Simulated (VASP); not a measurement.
# A VASP study of La2CdAu2 (PBEsol + D3(BJ)): structure first, properties next, part 2 of 5

What structure and properties does PBEsol + D3(BJ) give La2CdAu2, and how near are they to the measured ones? The start is a computed cell from the Materials Project.

VASP 6.6.1; PBEsol with D3(BJ); plane waves and PAW (La, Cd, Au).

Still holding for the runs below: The k-mesh is coarse for a metal.

So far. Step 2 (Relaxing cell and atoms (PBEsol + D3(BJ))): It ends with a largest force of 0.007 eV/Å and a pressure of 0.02 GPa. The relaxed cell has a = 7.985, c = 3.826 Å (conventional setting).

### Step 3. Second relaxation

The basis stayed that of the start cell while the cell moved. A rerun from the cell reached resets it; the error of the finite cutoff stays.

File INCAR:

```
SYSTEM = La2CdAu2
PREC = Accurate
ENCUT = 400
EDIFF = 1E-06
NELM = 100
ISMEAR = 1
SIGMA = 0.2
LREAL = .FALSE.
ALGO = Normal
GGA = PS
IVDW = 12
NBANDS = 69
LASPH = .TRUE.
LORBIT = 11
LWAVE = .FALSE.
LCHARG = .FALSE.
KPAR = 4
NCORE = 2
IBRION = 2
NSW = 60
ISIF = 3
EDIFFG = -0.01
```

File POSCAR:

```
La2CdAu2
1.0
    7.9850284105      0.0000000000      0.0000000000
    0.0000000000      7.9850284105      0.0000000000
    0.0000000000      0.0000000000      3.8261864053
La Cd Au
4 2 4
Direct
    0.6735483012      0.1735483012      0.5000000000
    0.3264516988      0.8264516988      0.5000000000
    0.1735483012      0.3264516988      0.5000000000
    0.8264516988      0.6735483012      0.5000000000
    0.0000000000      0.0000000000      0.0000000000
    0.5000000000      0.5000000000      0.0000000000
    0.1273861330      0.6273861330      0.0000000000
    0.8726138670      0.3726138670      0.0000000000
    0.6273861330      0.8726138670      0.0000000000
    0.3726138670      0.1273861330      0.0000000000
```

File KPOINTS:

```
Automatic mesh
0
Gamma
3 3 6
0 0 0
```

PAW data sets: La, Cd and Au (PBE family, release 64).

Launch:

```console
$ mpirun -np 8 vasp_std
```

Output:

```text
[banner, memory and clock lines left out]
running    8 mpi-ranks, on    1 nodes
 distrk:  each k-point on    2 cores,    4 groups
 distr:  one band on    2 cores,    1 groups

 POSCAR found type information on POSCAR LaCdAu
 POSCAR found :  3 types and      10 ions
 [... a notice as in an earlier step ...]

 LDA part: xc-table for (Slater+PW92), standard interpolation
 POSCAR, INCAR and KPOINTS ok, starting setup
 FFT: planning ... GRIDC
 FFT: planning ... GRID_SOFT
 FFT: planning ... GRID
 WAVECAR not read
 entering main loop
       N       E                     dE             d eps       ncg     rms          rms(c)
DAV:   1     0.127891258802E+04    0.12789E+04   -0.36027E+04  1656   0.199E+03
DAV:   2     0.337174654296E+03   -0.94174E+03   -0.86051E+03  1928   0.428E+02
DAV:   3     0.525371652575E+02   -0.28464E+03   -0.27051E+03  2168   0.232E+02
DAV:   4    -0.363616457865E+02   -0.88899E+02   -0.83726E+02  2966   0.109E+02
DAV:   5    -0.508481791102E+02   -0.14487E+02   -0.14012E+02  3064   0.522E+01    0.172E+01
DAV:   6    -0.470674074765E+02    0.37808E+01   -0.86493E+01  2968   0.444E+01    0.106E+01
DAV:   7    -0.467092935806E+02    0.35811E+00   -0.91276E+00  2912   0.197E+01    0.463E+00
DAV:   8    -0.466254715766E+02    0.83822E-01   -0.16575E+00  2920   0.649E+00    0.161E+00
DAV:   9    -0.466075366468E+02    0.17935E-01   -0.25527E-01  2960   0.280E+00    0.549E-01
DAV:  10    -0.466085265519E+02   -0.98991E-03   -0.30967E-02  3256   0.103E+00    0.264E-01
DAV:  11    -0.466082040942E+02    0.32246E-03   -0.82621E-03  2960   0.599E-01    0.794E-02
DAV:  12    -0.466083411376E+02   -0.13704E-03   -0.11427E-03  3024   0.183E-01    0.386E-02
DAV:  13    -0.466083965909E+02   -0.55453E-04   -0.43662E-04  3264   0.985E-02    0.238E-02
DAV:  14    -0.466084315971E+02   -0.35006E-04   -0.21307E-04  3208   0.539E-02    0.139E-02
DAV:  15    -0.466084388824E+02   -0.72853E-05   -0.52095E-05  2624   0.298E-02    0.566E-03
DAV:  16    -0.466084414198E+02   -0.25374E-05   -0.17393E-05  2088   0.177E-02    0.219E-03
DAV:  17    -0.466084420390E+02   -0.61922E-06   -0.52486E-06  1560   0.128E-02
   1 F= -.52078416E+02 E0= -.52076715E+02  d E =-.520784E+02
 curvature:   0.00 expect dE= 0.000E+00 dE for cont linesearch  0.000E+00
 trial: gam= 0.00000 g(F)=  0.124E-04 g(S)=  0.846E-04 ort = 0.000E+00 (trialstep = 0.100E+01)
 search vector abs. value=  0.970E-04
 reached required accuracy - stopping structural energy minimisation
```

Run time: 23 s. Hardware: 8 MPI ranks of Intel Xeon 6975P-C (Granite Rapids), shared host; peak memory 2 GiB.

Parts of OUTCAR (step 3):

```text
  LATTYP: Found a simple tetragonal cell.
 ALAT       =     7.9850284105
 C/A-ratio  =     0.4791700428

 Found     12 irreducible k-points:

   ENCUT  =  400.0 eV  29.40 Ry    5.42 a.u.  13.02 13.02  6.24*2*pi/ulx,y,z

   NELECT =     112.0000    total number of electrons

 E-fermi :   8.0540

 k-point     1 :       0.0000    0.0000    0.0000
  band No.  band energies     occupation
    ...
     51       5.1433      2.00000
     52       5.9077      2.00000
     53       7.0452      2.00000
     54       7.0452      2.00000
     55       7.1160      2.00000
     56       8.3169     -0.06873
     57       8.8169     -0.00000
     58       8.8329     -0.00000
     59       9.1210     -0.00000
     60       9.1444     -0.00000
    ...

 k-point     2 :       0.3333    0.0000    0.0000
  band No.  band energies     occupation
    ...
     50       4.8320      2.00000
     51       5.3352      2.00000
     52       5.4234      2.00000
     53       6.5593      2.00000
     54       7.5936      2.00535
     55       8.1549      0.25491
     56       8.1842      0.11693
     57       8.5739     -0.00147
     58       8.9027     -0.00000
     59       9.0992     -0.00000
    ...

 Edisp (eV)   -5.46997

  Total      -0.08234    -0.08234    -0.06309     0.00000     0.00000     0.00000
  in kB      -0.54075    -0.54075    -0.41437     0.00000     0.00000     0.00000
  external pressure =       -0.50 kB  Pullay stress =        0.00 kB

  energy-cutoff  :      400.00
  volume of cell :      243.96
      direct lattice vectors                 reciprocal lattice vectors
     7.985028411  0.000000000  0.000000000     0.125234370  0.000000000  0.000000000
     0.000000000  7.985028411  0.000000000     0.000000000  0.125234370  0.000000000
     0.000000000  0.000000000  3.826186405     0.000000000  0.000000000  0.261356843

 POSITION                                       TOTAL-FORCE (eV/Angst)
 -----------------------------------------------------------------------------------
      5.37830      1.38579      1.91309         0.003762      0.003762      0.000000
      2.60673      6.59924      1.91309        -0.003762     -0.003762      0.000000
      1.38579      2.60673      1.91309         0.003762     -0.003762      0.000000
      6.59924      5.37830      1.91309        -0.003762      0.003762     -0.000000
      0.00000      0.00000      0.00000        -0.000000      0.000000      0.000000
      3.99251      3.99251      0.00000        -0.000000      0.000000      0.000000
      1.01718      5.00970      0.00000        -0.004243     -0.004243     -0.000000
      6.96785      2.97533      0.00000         0.004243      0.004243      0.000000
      5.00970      6.96785      0.00000        -0.004243      0.004243     -0.000000
      2.97533      1.01718      0.00000         0.004243     -0.004243      0.000000
 -----------------------------------------------------------------------------------
    total drift:                               -0.000000     -0.000000      0.000000

  FREE ENERGIE OF THE ION-ELECTRON SYSTEM (eV)
  ---------------------------------------------------
  free  energy   TOTEN  =       -52.0784160593 eV

  energy  without entropy=      -52.0733135336  energy(sigma->0) =      -52.07671522

 total charge
# of ion       s       p       d       f       tot
--------------------------------------------------
    1        2.068   5.604   0.792   0.147   8.611
    2        2.068   5.604   0.792   0.147   8.611
    3        2.068   5.604   0.792   0.147   8.611
    4        2.068   5.604   0.792   0.147   8.611
    5        0.560   0.296   9.457   0.000  10.313
    6        0.560   0.296   9.457   0.000  10.313
    7        0.810   0.357   8.629   0.000   9.796
    8        0.810   0.357   8.629   0.000   9.796
    9        0.810   0.357   8.629   0.000   9.796
   10        0.810   0.357   8.629   0.000   9.796
--------------------------------------------------
tot         12.630  24.435  56.601   0.587  94.253

[... 6 parts as in an earlier step ...]

[... 6 further parts left out ...]
```

CONTCAR:

```
La2CdAu2
   1.00000000000000
     7.9850284105000000    0.0000000000000000    0.0000000000000000
     0.0000000000000000    7.9850284105000000    0.0000000000000000
     0.0000000000000000    0.0000000000000000    3.8261864053000001
  La              Cd              Au
     4     2     4
Direct
     0.6735483012000003    0.1735483012000003    0.5000000000000000
     0.3264516987999997    0.8264516987999997    0.5000000000000000
     0.1735483012000003    0.3264516987999997    0.5000000000000000
     0.8264516987999997    0.6735483012000003    0.5000000000000000
     0.0000000000000000    0.0000000000000000    0.0000000000000000
     0.5000000000000000    0.5000000000000000    0.0000000000000000
     0.1273861330000017    0.6273861330000017    0.0000000000000000
     0.8726138669999983    0.3726138669999983    0.0000000000000000
     0.6273861330000017    0.8726138669999983    0.0000000000000000
     0.3726138669999983    0.1273861330000017    0.0000000000000000
```

Little changed from the start: no atom moved by 0.005 Å and no cell edge by 0.1 %.

Numbers from this step:

* free energy (TOTEN): -52.0784 eV
* energy at zero smearing: -52.0767 eV
* pressure: -0.04986 GPa
* SCF cycles over all ionic steps: 17

It ends with a largest force of 0.006 eV/Å and a pressure of -0.05 GPa. The volume moved by under 0.01 %: the run met its threshold at the first step.

### Step 4. Single point with fields (PBEsol + D3(BJ))

A single point on the relaxed cell gives a clean self-consistent state, with density, ELF and potential written out.

INCAR: that of step 3 with these lines changed.

```diff
@@ -15,8 +15,6 @@
 LWAVE = .FALSE.
-LCHARG = .FALSE.
-KPAR = 4
+LCHARG = .TRUE.
 NCORE = 2
-IBRION = 2
-NSW = 60
-ISIF = 3
-EDIFFG = -0.01
+ISIF = 2
+LELF = .TRUE.
+LVHAR = .TRUE.
```

POSCAR is that of step 3.

KPOINTS is that of step 3.

Launch:

```console
$ mpirun -np 8 vasp_std
```

Output:

```text
[banner, memory and clock lines left out]
running    8 mpi-ranks, on    1 nodes
 distrk:  each k-point on    8 cores,    1 groups
 distr:  one band on    2 cores,    4 groups

 POSCAR found type information on POSCAR LaCdAu
 POSCAR found :  3 types and      10 ions
 [... a notice as in an earlier step ...]

 LDA part: xc-table for (Slater+PW92), standard interpolation
|                                                                             |
|           W    W    AA    RRRRR   N    N  II  N    N   GGGG   !!!           |
|           W    W   A  A   R    R  NN   N  II  NN   N  G    G  !!!           |
|           W    W  A    A  R    R  N N  N  II  N N  N  G       !!!           |
|           W WW W  AAAAAA  RRRRR   N  N N  II  N  N N  G  GGG   !            |
|           WW  WW  A    A  R   R   N   NN  II  N   NN  G    G                |
|           W    W  A    A  R    R  N    N  II  N    N   GGGG   !!!           |
|                                                                             |
|     The number of bands has been changed from the values supplied in        |
|     The orbitals not found in the WAVECAR file will be initialized with     |
|     random numbers, which is usually adequate. For correlated               |
|     calculations, however, you should redo the groundstate calculation.     |
|     I found NBANDS = 69. Now, NBANDS = 72.                                  |
|                                                                             |

 POSCAR, INCAR and KPOINTS ok, starting setup
 FFT: planning ... GRIDC
 FFT: planning ... GRID_SOFT
 FFT: planning ... GRID
 WAVECAR not read
 entering main loop
       N       E                     dE             d eps       ncg     rms          rms(c)
DAV:   1     0.126363664698E+04    0.12636E+04   -0.35676E+04  1744   0.191E+03
DAV:   2     0.314699886587E+03   -0.94894E+03   -0.85087E+03  2032   0.415E+02
DAV:   3     0.425517754558E+02   -0.27215E+03   -0.25495E+03  2136   0.221E+02
DAV:   4    -0.389144292171E+02   -0.81466E+02   -0.76256E+02  3040   0.987E+01
DAV:   5    -0.511557992621E+02   -0.12241E+02   -0.11836E+02  3208   0.464E+01    0.170E+01
DAV:   6    -0.469891653220E+02    0.41666E+01   -0.76183E+01  3080   0.403E+01    0.104E+01
DAV:   7    -0.467018632715E+02    0.28730E+00   -0.84196E+00  3048   0.186E+01    0.458E+00
DAV:   8    -0.466229985486E+02    0.78865E-01   -0.15045E+00  3024   0.585E+00    0.161E+00
DAV:   9    -0.466076001821E+02    0.15398E-01   -0.22346E-01  3168   0.264E+00    0.524E-01
DAV:  10    -0.466084884361E+02   -0.88825E-03   -0.29353E-02  3424   0.961E-01    0.267E-01
DAV:  11    -0.466081725511E+02    0.31589E-03   -0.72744E-03  3224   0.557E-01    0.787E-02
DAV:  12    -0.466083349427E+02   -0.16239E-03   -0.12427E-03  3184   0.176E-01    0.368E-02
DAV:  13    -0.466083939034E+02   -0.58961E-04   -0.49030E-04  3456   0.100E-01    0.218E-02
DAV:  14    -0.466084271233E+02   -0.33220E-04   -0.22439E-04  3344   0.569E-02    0.132E-02
DAV:  15    -0.466084372724E+02   -0.10149E-04   -0.74472E-05  2808   0.302E-02    0.504E-03
DAV:  16    -0.466084405606E+02   -0.32882E-05   -0.26629E-05  2248   0.190E-02    0.206E-03
DAV:  17    -0.466084416547E+02   -0.10942E-05   -0.87608E-06  1704   0.133E-02    0.930E-04
DAV:  18    -0.466084420587E+02   -0.40400E-06   -0.28904E-06  1704   0.937E-03
   1 F= -.52078416E+02 E0= -.52076715E+02  d E =-.510218E-02
```

It took 26 s on 8 MPI ranks; peak memory 1.4 GiB; 2.7 min of CPU time.

Parts of OUTCAR (step 4):

```text
 Found     12 irreducible k-points:

   k-points           NKPTS =     12   k-points in BZ     NKDIM =     12   number of bands    NBANDS=     72

   NELECT =     112.0000    total number of electrons

 E-fermi :   8.0541

 k-point     2 :       0.3333    0.0000    0.0000
  band No.  band energies     occupation
    ...
     50       4.8320      2.00000
     51       5.3352      2.00000
     52       5.4234      2.00000
     53       6.5593      2.00000
     54       7.5936      2.00535
     55       8.1549      0.25492
     56       8.1842      0.11693
     57       8.5739     -0.00147
     58       8.9027     -0.00000
     59       9.0992     -0.00000
    ...

 k-point     3 :       0.3333    0.3333    0.0000
  band No.  band energies     occupation
    ...
     52       5.8476      2.00000
     53       7.3376      2.00000
     54       7.6238      2.00952
     55       8.0528      1.01052
     56       8.0932      0.67603
     57       8.5400     -0.00315
     58       8.9310     -0.00000
     59       9.1227     -0.00000
     60       9.1632     -0.00000
     61       9.3748     -0.00000
    ...

 Edisp (eV)   -5.46997

  Total      -0.08385    -0.08385    -0.06491     0.00000     0.00000    -0.00000
  in kB      -0.55064    -0.55064    -0.42628     0.00000     0.00000    -0.00000
  external pressure =       -0.51 kB  Pullay stress =        0.00 kB

 POSITION                                       TOTAL-FORCE (eV/Angst)
 -----------------------------------------------------------------------------------
      5.37830      1.38579      1.91309         0.003683      0.003683     -0.000000
      2.60673      6.59924      1.91309        -0.003683     -0.003683     -0.000000
      1.38579      2.60673      1.91309         0.003683     -0.003683      0.000000
      6.59924      5.37830      1.91309        -0.003683      0.003683     -0.000000
      0.00000      0.00000      0.00000        -0.000000     -0.000000     -0.000000
      3.99251      3.99251      0.00000        -0.000000     -0.000000     -0.000000
      1.01718      5.00970      0.00000        -0.004222     -0.004222     -0.000000
      6.96785      2.97533      0.00000         0.004222      0.004222      0.000000
      5.00970      6.96785      0.00000        -0.004222      0.004222     -0.000000
      2.97533      1.01718      0.00000         0.004222     -0.004222      0.000000
 -----------------------------------------------------------------------------------
    total drift:                               -0.000000     -0.000000      0.000000

  FREE ENERGIE OF THE ION-ELECTRON SYSTEM (eV)
  ---------------------------------------------------
  free  energy   TOTEN  =       -52.0784160791 eV

  energy  without entropy=      -52.0733139019  energy(sigma->0) =      -52.07671535

[... 10 parts as in an earlier step ...]

[... 4 further parts left out ...]
```

This step gave:

```yaml
scf_cycles: 18
bands: 72
pressure: -0.05092 GPa
```

Valence electrons inside each PAW sphere by angular momentum. Sphere charges, by row:

| atom | s (e) | p (e) | d (e) | f (e) | tot (e) |
| --- | --- | --- | --- | --- | --- |
| La1 | 2.068 | 5.604 | 0.792 | 0.147 | 8.611 |
| La2 | 2.068 | 5.604 | 0.792 | 0.147 | 8.611 |
| La3 | 2.068 | 5.604 | 0.792 | 0.147 | 8.611 |
| La4 | 2.068 | 5.604 | 0.792 | 0.147 | 8.611 |
| Cd5 | 0.56 | 0.296 | 9.457 | 0 | 10.31 |
| Cd6 | 0.56 | 0.296 | 9.457 | 0 | 10.31 |
| Au7 | 0.81 | 0.357 | 8.629 | 0 | 9.796 |
| Au8 | 0.81 | 0.357 | 8.629 | 0 | 9.796 |
| Au9 | 0.81 | 0.357 | 8.629 | 0 | 9.796 |
| Au10 | 0.81 | 0.357 | 8.629 | 0 | 9.796 |

Electrostatic potential energy in the ab plane at fractional z = 0.000, with atoms of Cd and Au within 0.2 Å of it. With pseudopotentials it is smooth inside the atoms' cores, unlike the true potential.

Values in eV, 11 rows by 16 columns, each cell a mean:
```
-14 -11  -2   2   1   0   0   0 -14 -42 -49 -28  -2   0  -8 -13
 -3  -1   2   2   1   0   1   0 -24 -58 -62 -44  -5   2   0  -3
  0  -9 -12  -5   0   1   1   2  -3 -18 -23 -11   0   1   2   2
-20 -53 -59 -39  -4   2   1   0  -1   0   1   1   1   0   1   0
-19 -51 -57 -36  -3   1  -6 -11 -12  -9  -1   2   1   1   1   0
 -2  -7 -10  -3   2   0 -10 -15 -15 -12  -3   1  -4 -18 -22  -9
 -4   1   1   1   2   1  -3  -9 -10  -6   0   0 -27 -59 -62 -41
 -1   1   0   0   1   0   0   1   1   2   2   0 -17 -45 -49 -27
  2   2   2   1 -11 -34 -38 -18   0   1   0   0   0  -2  -3   0
 -7  -3   1   0 -28 -60 -63 -43  -4   1   1   1   2   2  -1  -6
-15 -12  -3   1  -8 -30 -34 -16  -1  -2  -3   0   2   0  -9 -14
```
Columns run along a (8.0 Å; values clipped at the 3rd and 97th percentile), rows up along b (8.0 Å). Atoms in or near the plane, at fractional coordinates: Cd at (0.00, 0.00), Cd at (0.50, 0.50), Au at (0.13, 0.63), Au at (0.87, 0.37), Au at (0.63, 0.87), Au at (0.37, 0.13).

Valence density in the ab plane at fractional z = 0.000, with atoms of Cd and Au within 0.2 Å of it. It is the smooth field of the valence electrons, not physical close to the nuclei.

Ten even steps from '0' (0.1 e/Å³) to '9' (8.7 e/Å³), each cell a mean:
```
7410000000001111000026
2100000000002332000002
0000000000012443100000
0000000000002332000000
0000000000000111000000
0011100000000000000000
0233200000000000000000
1244310000000000000000
0233200000221000000000
0111100002674100000000
0000000002795100000100
0000000001452000012221
0000000000010000013431
0000000000000000013431
0000000000000000012220
0000000000000000000000
0000001222100000000000
0000001343100000000000
1000001343100000000001
5200001222100000000014
9510000010000000000027
```
Columns run along a (8.0 Å), rows up along b (8.0 Å). Atoms in or near the plane, at fractional coordinates: Cd at (0.00, 0.00), Cd at (0.50, 0.50), Au at (0.13, 0.63), Au at (0.87, 0.37), Au at (0.63, 0.87), Au at (0.37, 0.13).

ELF in the ab plane at fractional z = 0.000, with atoms of Cd and Au within 0.2 Å of it. It is the smooth field of the valence electrons, not physical close to the nuclei.

Ten even steps from '0' (0.01) to '9' (0.45), each cell a mean:
```
0155568986567568765540
4555544556673003765454
5455531125882011776555
5567752115995114987555
6677895224787668985346
8766898534666678852248
9511498755555667521159
8201177655554555311258
7400376545435555445566
6766876554001545689865
5689986553001545789876
6667765555213545674237
8753224555555456750105
9731125665445567851016
9731258866665457995348
7632599877776325998777
6545799534897312587666
4556785001697311256654
5545675010587532245555
1354567423766677655552
0154578987656899865530
```
Columns run along a (8.0 Å), rows up along b (8.0 Å). Atoms in or near the plane, at fractional coordinates: Cd at (0.00, 0.00), Cd at (0.50, 0.50), Au at (0.13, 0.63), Au at (0.87, 0.37), Au at (0.63, 0.87), Au at (0.37, 0.13).

In this run the pressure is -0.05 GPa, small enough to go on.

(Part 2 of 5 ends here.)

[Lines on the potential files, build, host, timing and source positions are cut from VASP's logs without a mark.]

[Logs are printed without paths, hosts, clocks, repeated set-up lines and the standing remarks that a program may print on its own settings, such as how far it seeks lower states.]

[Hosts, paths, dates, database ids (printed as entryN), source tags and the programs' standing remarks are cut or masked in the printed files.]

[A measured line is paired with the nearest computed mode of its activity, which favours agreement.]

[In band tables of VASP the shares of atoms and orbitals are scaled to a sum of 1 inside the atoms' spheres.]
